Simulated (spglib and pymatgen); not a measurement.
# EuMnO3: one structure

```cif
data_Eu4Mn4O12
_chemical_formula_sum 'Eu4 Mn4 O12'
_space_group_name_H-M_alt 'Pnma'
_space_group_IT_number 62
_space_group_name_Hall '-P 2ac 2n'
_cell_length_a 5.41134
_cell_length_b 7.67572
_cell_length_c 5.40859
_cell_angle_alpha 90.000
_cell_angle_beta 90.000
_cell_angle_gamma 90.000
loop_
_atom_site_label
_atom_site_type_symbol
_atom_site_symmetry_multiplicity
_atom_site_Wyckoff_symbol
_atom_site_fract_x
_atom_site_fract_y
_atom_site_fract_z
_atom_site_occupancy
Eu1 Eu 4 c 0.02743 0.25000 0.99640 1
Mn1 Mn 4 b 0.00000 0.00000 0.50000 1
O1 O 8 d 0.21628 0.53065 0.21661 1
O2 O 4 c 0.49122 0.25000 0.05909 1
```

Task: List the strongest reflections for Cu Kα radiation (λ = 1.54184 Å).

Result: Simulated powder pattern, Cu Kα, λ = 1.54184 Å (kinematic, ideal powder, no thermal factors, no anomalous dispersion; the 30 strongest lines at most, above 1 %, up to 2θ = 90°):

```csv
2θ (°),d (Å),I/Imax (%),hkl
23.18,3.838,11,(020)
23.25,3.825,20,(101)
26.03,3.424,3.4,(111)
33.06,2.709,100,(121)
33.11,2.706,24,(200)
33.13,2.704,25,(002)
35.17,2.552,2.6,(210)
40.81,2.211,13,(220)
40.82,2.211,14,(022)
47.37,1.919,15,(040)
47.54,1.913,28,(202)
49.09,1.856,2.5,(212)
53.42,1.715,5.1,(141)
53.53,1.712,4.4,(222)
53.58,1.710,2.7,(103)
54.98,1.670,4.0,(311)
59.01,1.565,9.7,(240)
59.02,1.565,10,(042)
59.11,1.563,16,(321)
59.14,1.562,21,(123)
69.37,1.355,15,(242)
69.48,1.353,3.1,(400)
69.52,1.352,3.9,(004)
78.90,1.213,8.1,(161)
79.15,1.210,6.5,(323)
79.16,1.210,3.0,(402)
79.19,1.210,3.7,(204)
83.87,1.154,2.3,(224)
88.41,1.106,3.1,(440)
88.45,1.105,4.0,(044)
```

Structure: Materials Project mp-20614, relaxed with DFT. Worked out with spglib and pymatgen to 0.01 Å.
